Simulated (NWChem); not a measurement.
System meant: C2H7FSi; SMILES CC[SiH2]F

NWChem input:

```
start job
memory heap 200 mb stack 900 mb global 1100 mb
geometry units angstroms noautoz
  Si     0.504225    -0.766594     0.151380
  F     -0.957119    -1.459579    -0.157152
  C      0.471055     1.016355    -0.441076
  C     -0.615164     1.876129     0.221263
  H      0.727643    -0.839126     1.637559
  H      1.554105    -1.563145    -0.572817
  H      1.484753     1.439553    -0.257320
  H      0.348332     1.003706    -1.546505
  H     -1.625168     1.458375     0.034056
  H     -0.479972     1.926460     1.321658
  H     -0.607602     2.917049    -0.161549
end
basis spherical
  Si library def2-svp
  F library def2-svp
  C library def2-svp
  H library def2-svp
end
dft
  xc xpbe96 cpbe96
  iterations 4
  mulliken
end
task dft energy
```

End of the output:

```
    Atom       Charge   Shell Charges
 -----------   ------   -------------------------------------------------------
    1 Si  14    13.46   2.00  1.93  0.67  0.33  5.81  1.26  0.98  0.48
    2 F    9     9.21   1.98  1.02  0.78  3.21  2.23  0.01
    3 C    6     6.22   1.96  0.60  0.33  1.90  1.36  0.06
    4 C    6     6.08   1.96  0.58  0.31  1.88  1.28  0.07
    5 H    1     1.10   0.64  0.43  0.02
    6 H    1     1.10   0.64  0.43  0.02
    7 H    1     0.96   0.62  0.27  0.07
    8 H    1     0.96   0.63  0.26  0.07
    9 H    1     0.97   0.64  0.27  0.06
   10 H    1     0.97   0.64  0.27  0.06
   11 H    1     0.97   0.64  0.27  0.06

 center of mass
 --------------
 x =  -0.05730291 y =  -0.18887222 z =  -0.01566895

 moments of inertia (a.u.)
 ------------------
         509.902611215930           0.000000000000           0.000000000000
           0.000000000000         183.357175752567           0.000000000000
           0.000000000000           0.000000000000         612.462314270645

     Multipole analysis of the density
     ---------------------------------

     L   x y z        total         alpha         beta         nuclear
     -   - - -        -----         -----         ----         -------
     0   0 0 0     -0.000000    -21.000000    -21.000000     42.000000

     1   1 0 0      0.398583      0.199291      0.199291     -0.000000
     1   0 1 0      0.570789      0.285394      0.285394     -0.000000
     1   0 0 1     -0.026511     -0.013256     -0.013256     -0.000000

     2   2 0 0    -25.046306    -55.394407    -55.394407     85.742507
     2   1 1 0     -0.744926      5.620985      5.620985    -11.986895
     2   1 0 1     -0.064703      1.099774      1.099774     -2.264252
     2   0 2 0    -25.437493   -146.980551   -146.980551    268.523609
     2   0 1 1     -0.326126      0.338267      0.338267     -1.002660
     2   0 0 2    -24.522691    -28.732398    -28.732398     32.942104

 ------------------------------------------------------------------------
 dft energy failed                                                                                  0
 ------------------------------------------------------------------------
 ------------------------------------------------------------------------
  current input line :
    27: task dft energy
 ------------------------------------------------------------------------
 ------------------------------------------------------------------------
 This type of error is most commonly associated with calculations not reaching convergence criteria
 ------------------------------------------------------------------------
 For more information see the NWChem manual at https://nwchemgit.github.io

0:dft energy failed:Received an Error in Communication
```

Q: Can this run be used? If not, why, and what is the fix?

A: Convergence was not reached. Cause: the SCF was allowed too few iterations. This input runs:
```
start job
memory heap 200 mb stack 900 mb global 1100 mb
geometry units angstroms noautoz
  Si     0.504225    -0.766594     0.151380
  F     -0.957119    -1.459579    -0.157152
  C      0.471055     1.016355    -0.441076
  C     -0.615164     1.876129     0.221263
  H      0.727643    -0.839126     1.637559
  H      1.554105    -1.563145    -0.572817
  H      1.484753     1.439553    -0.257320
  H      0.348332     1.003706    -1.546505
  H     -1.625168     1.458375     0.034056
  H     -0.479972     1.926460     1.321658
  H     -0.607602     2.917049    -0.161549
end
basis spherical
  Si library def2-svp
  F library def2-svp
  C library def2-svp
  H library def2-svp
end
dft
  xc xpbe96 cpbe96
  iterations 150
  mulliken
end
task dft energy
```
It converges to -469.22034 Ha (PBE/def2-SVP).
